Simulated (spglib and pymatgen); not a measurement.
```cif
data_Fe4O12Sm4
_chemical_formula_sum 'Sm4 Fe4 O12'
_space_group_name_H-M_alt 'Pnma'
_space_group_IT_number 62
_space_group_name_Hall '-P 2ac 2n'
_cell_length_a 5.64928
_cell_length_b 7.71567
_cell_length_c 5.38850
_cell_angle_alpha 90.000
_cell_angle_beta 90.000
_cell_angle_gamma 90.000
loop_
_space_group_symop_operation_xyz
  'x, y, z'
  '-x, -y, -z'
  '-x+1/2, -y, z+1/2'
  'x+1/2, y, -z+1/2'
  'x+1/2, -y+1/2, -z+1/2'
  '-x+1/2, y+1/2, z+1/2'
  '-x, y+1/2, -z'
  'x, -y+1/2, z'
loop_
_atom_site_label
_atom_site_type_symbol
_atom_site_symmetry_multiplicity
_atom_site_Wyckoff_symbol
_atom_site_fract_x
_atom_site_fract_y
_atom_site_fract_z
_atom_site_occupancy
Sm1 Sm 4 c 0.06337 0.25000 0.01574 1
Fe1 Fe 4 b 0.00000 0.00000 0.50000 1
O1 O 4 c 0.03097 0.75000 0.40021 1
O2 O 8 d 0.30102 0.05204 0.30252 1
```

**Question.** Decompose the zone-centre vibrations into irreducible representations and say which are IR or Raman active.

**Answer.** Point group mmm, 20 atoms in the primitive cell, 60 modes. Γ = 7Ag + 5B1g + 7B2g + 5B3g + 8Au + 10B1u + 8B2u + 10B3u. Acoustic: B1u + B2u + B3u. IR active: 9B1u + 7B2u + 9B3u. Raman active: 7Ag + 5B1g + 7B2g + 5B3g. Silent: 8Au. (Labels as in phonopy's character tables, standard setting.)

**Question.** Can this crystal be polar, piezoelectric or chiral, and how many independent tensor components has it?

**Answer.** 
| Property | Result |
|---|---|
| Point group | mmm |
| Centre of inversion | yes |
| Chiral (Sohncke) group | no |
| Spontaneous polarisation | forbidden |
| Dielectric tensor | 3 independent; non-zero ε11, ε22, ε33 |
| Piezoelectric tensor | all zero |
| Elastic tensor | 9 independent; non-zero C11, C12, C13, C22, C23, C33, C44, C55, C66 |

(Cartesian frame: a along x, b in the xy plane; Voigt indices.)

The structure is the DFT-relaxed one (GGA, GGA+U or r2SCAN) of Materials Project entry mp-20243. Analysis: spglib and pymatgen, 0.01 Å.
